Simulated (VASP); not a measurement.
# SrVO3: the relaxed cell at several levels, part 4 of 8

Aim: relax SrVO3 at several levels and hold each cell against experiment. The start is a cell from a database of measured crystal structures.

VASP 6.6.1, plane waves and PAW; the level of theory is named at each step.

So far. Step 4 (Magnetic order: antiferromagnetic, q = (1/2, 1/2, 1/2)): The energy lies +23.5 meV an atom from the first pattern. The run ends antiferromagnetic with a largest moment of 0.71 μB, and the mesh shows no gap.

**5. Magnetic order: antiferromagnetic, q = (1/2, 1/2, 0)**

Level of this step: LDA, DFT+U (V d 4 eV), spin-polarised from an antiferromagnetic start; plane waves and PAW (Sr_sv, V_sv, O) (VASP).

Next, a pattern with opposite moments, which needs a doubled cell; q is given in the reciprocal vectors of the primitive cell.

Input file INCAR:

```
SYSTEM = SrVO3
PREC = Accurate
ENCUT = 520
EDIFF = 1E-06
NELM = 100
ISMEAR = -1
SIGMA = 0.05
LREAL = .FALSE.
ALGO = Normal
GGA = CA
NBANDS = 56
ISPIN = 2
MAGMOM = 0 0 2 -2 0 0 0 0 0 0
LDAU = .TRUE.
LDAUTYPE = 2
LDAUL = -1 2 -1
LDAUU = 0 4 0
LDAUJ = 0 0 0
LDAUPRINT = 1
LASPH = .TRUE.
LMAXMIX = 4
LORBIT = 11
LWAVE = .FALSE.
LCHARG = .FALSE.
KPAR = 8
ISIF = 2
```

Input file POSCAR:

```
SrVO3
1.0
    7.6818000000      0.0000000000      0.0000000000
    3.8409000000      3.8409000000      0.0000000000
    0.0000000000      0.0000000000      3.8409000000
Sr V O
2 2 6
Direct
    0.0000000000      0.5000000000      0.5000000000
    0.5000000000      0.5000000000      0.5000000000
    0.0000000000      0.0000000000      0.0000000000
    0.5000000000      0.0000000000      0.0000000000
    0.2500000000      0.0000000000      0.0000000000
    0.7500000000      0.0000000000      0.0000000000
    0.7500000000      0.5000000000      0.0000000000
    0.2500000000      0.5000000000      0.0000000000
    0.0000000000      0.0000000000      0.5000000000
    0.5000000000      0.0000000000      0.5000000000
```

Input file KPOINTS:

```
Automatic mesh
0
Gamma
6 6 6
0 0 0
```

PAW data sets: Sr_sv, V_sv and O (PBE family, release 64).

Run with:

```
$ mpirun -np 8 vasp_std
```

The program printed:

```text
[... set-up lines as in an earlier step ...]
 entering main loop
       N       E                     dE             d eps       ncg     rms          rms(c)
DAV:   1     0.877783082372E+03    0.87778E+03   -0.43779E+04  8984   0.154E+03
DAV:   2    -0.270825650132E+02   -0.90487E+03   -0.85895E+03 10048   0.449E+02
DAV:   3    -0.969190998419E+02   -0.69837E+02   -0.69160E+02 10208   0.132E+02
DAV:   4    -0.100162905010E+03   -0.32438E+01   -0.32312E+01 15064   0.209E+01
DAV:   5    -0.100218673288E+03   -0.55768E-01   -0.55725E-01 11704   0.269E+00    0.567E+01
DAV:   6    -0.808543546930E+02    0.19364E+02   -0.12015E+02 11952   0.719E+01    0.252E+01
DAV:   7    -0.804193408195E+02    0.43501E+00   -0.23976E+01 10664   0.390E+01    0.244E+01
DAV:   8    -0.793854868176E+02    0.10339E+01   -0.39112E+00 10904   0.148E+01    0.429E+00
DAV:   9    -0.794630656341E+02   -0.77579E-01   -0.37206E-01 11280   0.270E+00    0.220E+00
DAV:  10    -0.794575456138E+02    0.55200E-02   -0.51989E-02 10944   0.178E+00    0.103E+00
DAV:  11    -0.794659524510E+02   -0.84068E-02   -0.15040E-02 10784   0.879E-01    0.495E-01
DAV:  12    -0.794704914954E+02   -0.45390E-02   -0.45980E-03 10480   0.382E-01    0.268E-01
DAV:  13    -0.794709969883E+02   -0.50549E-03   -0.94954E-04 10856   0.233E-01    0.141E-01
DAV:  14    -0.794711500988E+02   -0.15311E-03   -0.27966E-04 10544   0.103E-01    0.622E-02
DAV:  15    -0.794712063504E+02   -0.56252E-04   -0.68624E-05 10896   0.524E-02    0.344E-02
DAV:  16    -0.794712098531E+02   -0.35027E-05   -0.29055E-05 10184   0.365E-02    0.114E-02
DAV:  17    -0.794712095179E+02    0.33520E-06   -0.32152E-06  9168   0.116E-02
   1 F= -.79471210E+02 E0= -.79466842E+02  d E =-.873554E-02  mag=    -0.0000
```

The job ended after 52 s (8 MPI ranks of Intel Xeon 6975P-C (Granite Rapids), shared host; peak memory 3.8 GiB; 6.1 min of CPU time).

Parts of OUTCAR (step 5):

```text
   k-points           NKPTS =     40   k-points in BZ     NKDIM =     40   number of bands    NBANDS=     56

   ENCUT  =  520.0 eV  38.22 Ry    6.18 a.u.  14.28 10.10  7.14*2*pi/ulx,y,z

   NELECT =      82.0000    total number of electrons

atom =   3  type =  2  l = 2

 onsite density matrix

spin component  1

  0.1597  0.0000 -0.0000  0.0000  0.0000
  0.0000  0.5592  0.0000 -0.0000 -0.0000
 -0.0000  0.0000  0.3120 -0.0000 -0.0000
  0.0000 -0.0000 -0.0000  0.5592 -0.0000
  0.0000 -0.0000 -0.0000 -0.0000  0.3261

spin component  2

  0.1325  0.0000 -0.0000  0.0000 -0.0000
  0.0000  0.1363  0.0000  0.0000  0.0000
 -0.0000  0.0000  0.2858 -0.0000 -0.0000
  0.0000  0.0000 -0.0000  0.1363  0.0000
 -0.0000  0.0000 -0.0000  0.0000  0.2954

 occupancies and eigenvectors

  o =  0.1325  v =  0.0000  0.0000  0.0000  0.0000  0.0000  1.0000  0.0000  0.0000  0.0000  0.0000      0.0000  0.0000  0.0000  0.0000  0.0000  0.0000  0.0000  0.0000  0.0000  0.0000
  o =  0.1363  v =  0.0000  0.0000  0.0000  0.0000  0.0000  0.0000  0.7321  0.0000 -0.6812 -0.0000      0.0000  0.0000  0.0000  0.0000  0.0000  0.0000  0.0000  0.0000  0.0000  0.0000
  o =  0.1363  v =  0.0000  0.0000  0.0000  0.0000  0.0000  0.0000 -0.6812 -0.0000 -0.7321  0.0000      0.0000  0.0000  0.0000  0.0000  0.0000  0.0000  0.0000  0.0000  0.0000  0.0000
  o =  0.1597  v =  1.0000  0.0000  0.0000  0.0000  0.0000  0.0000  0.0000  0.0000  0.0000  0.0000      0.0000  0.0000  0.0000  0.0000  0.0000  0.0000  0.0000  0.0000  0.0000  0.0000
  o =  0.2858  v =  0.0000  0.0000  0.0000  0.0000  0.0000  0.0000  0.0000 -1.0000 -0.0000 -0.0000      0.0000  0.0000  0.0000  0.0000  0.0000  0.0000  0.0000  0.0000  0.0000  0.0000
  o =  0.2954  v =  0.0000  0.0000  0.0000  0.0000  0.0000  0.0000  0.0000 -0.0000 -0.0000  1.0000      0.0000  0.0000  0.0000  0.0000  0.0000  0.0000  0.0000  0.0000  0.0000  0.0000
  o =  0.3120  v =  0.0000 -0.0000  1.0000 -0.0000  0.0000  0.0000  0.0000  0.0000  0.0000  0.0000      0.0000  0.0000  0.0000  0.0000  0.0000  0.0000  0.0000  0.0000  0.0000  0.0000
  o =  0.3261  v =  0.0000  0.0000 -0.0000  0.0000  1.0000  0.0000  0.0000  0.0000  0.0000  0.0000      0.0000  0.0000  0.0000  0.0000  0.0000  0.0000  0.0000  0.0000  0.0000  0.0000
  o =  0.5592  v =  0.0000 -0.7020 -0.0000 -0.7122  0.0000  0.0000  0.0000  0.0000  0.0000  0.0000      0.0000  0.0000  0.0000  0.0000  0.0000  0.0000  0.0000  0.0000  0.0000  0.0000
  o =  0.5592  v =  0.0000  0.7122  0.0000 -0.7020 -0.0000  0.0000  0.0000  0.0000  0.0000  0.0000      0.0000  0.0000  0.0000  0.0000  0.0000  0.0000  0.0000  0.0000  0.0000  0.0000

atom =   4  type =  2  l = 2

 onsite density matrix

spin component  1

  0.1325 -0.0000 -0.0000  0.0000 -0.0000
 -0.0000  0.1363  0.0000 -0.0000  0.0000
 -0.0000  0.0000  0.2858 -0.0000 -0.0000
  0.0000 -0.0000 -0.0000  0.1363  0.0000
 -0.0000  0.0000 -0.0000  0.0000  0.2954

spin component  2

  0.1597 -0.0000  0.0000  0.0000 -0.0000
 -0.0000  0.5592  0.0000  0.0000 -0.0000
  0.0000  0.0000  0.3120 -0.0000 -0.0000
  0.0000  0.0000 -0.0000  0.5592 -0.0000
 -0.0000 -0.0000 -0.0000 -0.0000  0.3261

 occupancies and eigenvectors

  o =  0.1325  v =  1.0000  0.0000  0.0000  0.0000  0.0000  0.0000  0.0000  0.0000  0.0000  0.0000      0.0000  0.0000  0.0000  0.0000  0.0000  0.0000  0.0000  0.0000  0.0000  0.0000
  o =  0.1363  v =  0.0000  0.9930 -0.0000  0.1179  0.0000  0.0000  0.0000  0.0000  0.0000  0.0000      0.0000  0.0000  0.0000  0.0000  0.0000  0.0000  0.0000  0.0000  0.0000  0.0000
  o =  0.1363  v =  0.0000  0.1179  0.0000 -0.9930 -0.0000  0.0000  0.0000  0.0000  0.0000  0.0000      0.0000  0.0000  0.0000  0.0000  0.0000  0.0000  0.0000  0.0000  0.0000  0.0000
  o =  0.1597  v =  0.0000  0.0000  0.0000  0.0000  0.0000  1.0000  0.0000  0.0000  0.0000  0.0000      0.0000  0.0000  0.0000  0.0000  0.0000  0.0000  0.0000  0.0000  0.0000  0.0000
  o =  0.2858  v =  0.0000  0.0000  1.0000  0.0000  0.0000  0.0000  0.0000  0.0000  0.0000  0.0000      0.0000  0.0000  0.0000  0.0000  0.0000  0.0000  0.0000  0.0000  0.0000  0.0000
  o =  0.2954  v =  0.0000  0.0000  0.0000  0.0000 -1.0000  0.0000  0.0000  0.0000  0.0000  0.0000      0.0000  0.0000  0.0000  0.0000  0.0000  0.0000  0.0000  0.0000  0.0000  0.0000
  o =  0.3120  v =  0.0000  0.0000  0.0000  0.0000  0.0000  0.0000 -0.0000  1.0000 -0.0000  0.0000      0.0000  0.0000  0.0000  0.0000  0.0000  0.0000  0.0000  0.0000  0.0000  0.0000
  o =  0.3261  v =  0.0000  0.0000  0.0000  0.0000  0.0000  0.0000 -0.0000 -0.0000 -0.0000  1.0000      0.0000  0.0000  0.0000  0.0000  0.0000  0.0000  0.0000  0.0000  0.0000  0.0000
  o =  0.5592  v =  0.0000  0.0000  0.0000  0.0000  0.0000  0.0000 -0.0987  0.0000  0.9951  0.0000      0.0000  0.0000  0.0000  0.0000  0.0000  0.0000  0.0000  0.0000  0.0000  0.0000
  o =  0.5592  v =  0.0000  0.0000  0.0000  0.0000  0.0000  0.0000  0.9951  0.0000  0.0987  0.0000      0.0000  0.0000  0.0000  0.0000  0.0000  0.0000  0.0000  0.0000  0.0000  0.0000

 E-fermi :   5.5252

 spin component 1
 k-point     1 :       0.0000    0.0000    0.0000
  band No.  band energies     occupation
    ...
     39       3.6462      1.00000
     40       3.9034      1.00000
     41       4.6417      1.00000
     42       4.6417      1.00000
     43       5.4516      0.81350
     44       7.2294      0.00000
     45       7.5177      0.00000
     46       7.5567      0.00000
     47       7.5567      0.00000
     48       7.7917      0.00000
    ...

 k-point     2 :       0.1667    0.0000    0.0000
  band No.  band energies     occupation
    ...
     38       3.3799      1.00000
     39       3.4757      1.00000
     40       3.7898      1.00000
     41       4.7988      1.00000
     42       4.8379      1.00000
     43       5.7515      0.01072
     44       7.4897      0.00000
     45       7.5229      0.00000
     46       7.5939      0.00000
     47       7.6189      0.00000
    ...

  Total       -2.1544632     -2.1544632     -3.0615265      0.0000000      0.0000000      0.0000000
  in kB      -30.4593518    -30.4593518    -43.2832252      0.0000000      0.0000000      0.0000000
  external PRESSURE =     -34.7339763 kB  Pullay stress =       0.0000000 kB

 POSITION                                       TOTAL-FORCE (eV/Angst)
 -----------------------------------------------------------------------------------
      1.92045      1.92045      1.92045         0.000000     -0.000000     -0.000000
      5.76135      1.92045      1.92045        -0.000000     -0.000000     -0.000000
      0.00000      0.00000      0.00000         0.000000     -0.000000     -0.000000
      3.84090      0.00000      0.00000         0.000000     -0.000000      0.000000
      1.92045      0.00000      0.00000         0.000000      0.000000     -0.000000
      5.76135      0.00000      0.00000         0.000000     -0.000000      0.000000
      7.68180      1.92045      0.00000         0.000000     -0.000000     -0.000000
      3.84090      1.92045      0.00000         0.000000      0.000000      0.000000
      0.00000      0.00000      1.92045         0.000000     -0.000000     -0.000000
      3.84090      0.00000      1.92045         0.000000     -0.000000     -0.000000
 -----------------------------------------------------------------------------------
    total drift:                               -0.000000      0.000000      0.000000

  FREE ENERGIE OF THE ION-ELECTRON SYSTEM (eV)
  ---------------------------------------------------
  free  energy   TOTEN  =       -79.4712095179 eV

  energy  without entropy=      -79.4624739778  energy(sigma->0) =      -79.46684175

 magnetization (x)
# of ion       s       p       d       tot
------------------------------------------
    1        0.000   0.000   0.000   0.000
    2        0.000   0.000   0.000   0.000
    3        0.006   0.009   0.927   0.942
    4       -0.006  -0.009  -0.927  -0.942
    5        0.000   0.000   0.000   0.000
    6        0.000   0.000   0.000   0.000
    7        0.000   0.000   0.000   0.000
    8        0.000   0.000   0.000   0.000
    9       -0.003  -0.071   0.000  -0.074
   10        0.003   0.071   0.000   0.074
--------------------------------------------------
tot          0.000   0.000   0.000   0.000

[... 1 part as in an earlier step ...]

[... 14 further parts left out ...]
```

At this level the cell is under a tension of 3.5 GPa, so at these settings it is away from equilibrium.

This step gave:

```yaml
scf_cycles: 17
irreducible_k_points: 40
symmetry_operations: 16
free_energy_toten: -79.4712 eV
energy_at_zero_smearing: -79.4668 eV
fermi_energy: 5.525 eV
pressure: -3.473 GPa
```

Spin moment in the PAW sphere by atom:

| atom | spin moment in the PAW sphere (μB) |
| --- | --- |
| Sr1 | 0.000 |
| Sr2 | 0.000 |
| V3 | 0.942 |
| V4 | -0.942 |
| O5 | 0.000 |
| O6 | 0.000 |
| O7 | 0.000 |
| O8 | 0.000 |
| O9 | -0.074 |
| O10 | 0.074 |

The energy lies +0.3 meV an atom from the first pattern. The run ends antiferromagnetic with a largest moment of 0.94 μB, and the mesh shows no gap.

**6. The orders side by side**

This step: collinear orders at LDA, DFT+U (V d 4 eV); plane waves and PAW (VASP 6.6.1).

This step runs nothing: it gathers the runs above.

Patterns, by row:

| start | atoms | energy less that of the first (meV/atom) | largest site moment (μB) | end state |
| --- | --- | --- | --- | --- |
| ferromagnetic | 5 | 0 | 1.09 | ferromagnetic |
| antiferromagnetic, q = (0, 0, 1/2) | 10 | 4.8 | 0.95 | antiferromagnetic |
| antiferromagnetic, q = (1/2, 1/2, 1/2) | 10 | 23.5 | 0.71 | antiferromagnetic |
| antiferromagnetic, q = (1/2, 1/2, 0) | 10 | 0.3 | 0.94 | antiferromagnetic |

The session goes on in the lowest magnetic state found: ferromagnetic. The next one lies 0.3 meV an atom higher. Differences this small don't decide the order on unrelaxed cells. The search used LDA + U; the runs below name their own level.

(Part 4 of 8 ends here.)

[Lines on the potential files, build, host, timing and source positions are cut from VASP's logs without a mark.]

[Logs are printed without paths, hosts, clocks, repeated set-up lines and the standing remarks that a program may print on its own settings, such as how far it seeks lower states.]

[Hosts, paths, dates, database ids (printed as entryN), source tags and the programs' standing remarks are cut or masked in the printed files.]

[A measured line is paired with the nearest computed mode of its activity, which favours agreement.]

[In band tables of VASP the shares of atoms and orbitals are scaled to a sum of 1 inside the atoms' spheres.]
